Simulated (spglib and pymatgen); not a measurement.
```cif
data_Bi2Hf6Ni
_chemical_formula_sum 'Hf6 Ni1 Bi2'
_space_group_name_H-M_alt 'P-62m'
_space_group_IT_number 189
_space_group_name_Hall 'P -6 -2'
_cell_length_a 7.76891
_cell_length_b 7.76891
_cell_length_c 3.66124
_cell_angle_alpha 90.000
_cell_angle_beta 90.000
_cell_angle_gamma 120.000
loop_
_atom_site_label
_atom_site_type_symbol
_atom_site_symmetry_multiplicity
_atom_site_Wyckoff_symbol
_atom_site_fract_x
_atom_site_fract_y
_atom_site_fract_z
_atom_site_occupancy
Hf1 Hf 3 g 0.76584 0.76584 0.50000 1
Hf2 Hf 3 f 0.00000 0.61081 0.00000 1
Ni1 Ni 1 a 0.00000 0.00000 0.00000 1
Bi1 Bi 2 d 0.33333 0.66667 0.50000 1
```

Question: Do the factor-group analysis of the Γ-point phonons.

Answer: Point group -6m2, 9 atoms in the primitive cell, 27 modes. Γ = 2A1' + 2A2' + 7E' + A1'' + 4A2'' + 2E''. Acoustic: E' + A2''. IR active: 6E' + 3A2''. Raman active: 2A1' + 6E' + 2E''. Silent: 2A2' + A1''. (Labels as in phonopy's character tables, standard setting.)

Question: State what symmetry allows for the dielectric, piezoelectric and elastic tensors.

Answer: 
| Item | Value |
|---|---|
| Point group | -6m2 |
| Centre of inversion | no |
| Chiral (Sohncke) group | no |
| Spontaneous polarisation | forbidden |
| Dielectric tensor | 2 independent; non-zero ε11, ε22, ε33 |
| Piezoelectric tensor | 1 independent; non-zero d11, d12, d26 |
| Elastic tensor | 5 independent; non-zero C11, C12, C13, C22, C23, C33, C44, C55, C66 |

(Cartesian frame: a along x, b in the xy plane; Voigt indices.)

Structure: Materials Project mp-1205957, relaxed with DFT. By spglib and pymatgen, symprec 0.01 Å.
